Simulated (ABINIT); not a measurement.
Planning a run of ABINIT 10.8.3 on AlP (F-43m). The input:

```
acell 3*1.0 Angstrom
rprim 
  -0.000000000000 2.736483713000 2.736483713000
  2.736483713000 -0.000000000000 2.736483713000
  2.736483713000 2.736483713000 -0.000000000000
ntypat 2
znucl 13 15
natom 2
typat 1 2
xred 
  0.000000000000 0.000000000000 0.000000000000
  0.750000000000 0.750000000000 0.750000000000
pp_dirpath "pseudos"
pseudos "Al.upf, P.upf"
ecut 18
ngkpt 4 4 4
nshiftk 1
shiftk 0 0 0
kptopt 1
chksymbreak 0
istwfk *1
occopt 1
irdwfk 1
optdriver 4
nband 307
gwcalctyp 10
ecutsigx 18
symsigma 1
nkptgw 8
kptgw 
  0.0000000000 0.0000000000 0.0000000000
  0.2500000000 0.0000000000 0.0000000000
  0.5000000000 0.0000000000 0.0000000000
  0.2500000000 0.2500000000 0.0000000000
  0.5000000000 0.2500000000 0.0000000000
  -0.2500000000 0.2500000000 0.0000000000
  0.5000000000 0.5000000000 0.0000000000
  -0.2500000000 0.5000000000 0.2500000000
bdgw 
  1 8
  1 8
  1 8
  1 8
  1 8
  1 8
  1 8
  1 8
ecuteps 9.6
irdscr 1
ppmodel 1
irdqps 1
indata_prefix "in"
outdata_prefix "out"
tmpdata_prefix "tmp"
```

```sh
OMP_NUM_THREADS=1 mpirun -n 4 abinit run.abi > log
```

Q: Estimate wall time and host memory on 4 MPI ranks of Intel Xeon Platinum 8259CL at 2.50GHz (Skylake/Cascade Lake), shared host.

It took 19 min; on shared hardware allow 9.7 min to 39 min. Peak host memory was 1.4 GiB.

[Paths, hosts, dates, memory and timing lines, banners, echoed tables and standing remarks are left out of the program output.]

[Logs are printed without paths, hosts, clocks, repeated set-up lines and the standing remarks that a program may print on its own settings, such as how far it seeks lower states.]

[Runs of the session that timed out or met a known fault of the program may be left out.]

[Hosts, paths, dates, database ids (printed as entryN), source tags and the programs' standing remarks are cut or masked in the printed files.]

[G0W0 gaps are taken among the corrected bands and points alone; a level outside them can change the order at an edge.]

[Where the unnamed code stands beside ABINIT at settings called matched, ABINIT's density can come from a denser mesh and the files from another edition; pairs whose starting gaps differed by over 0.03 eV were left out, so agreement reads better than it is.]
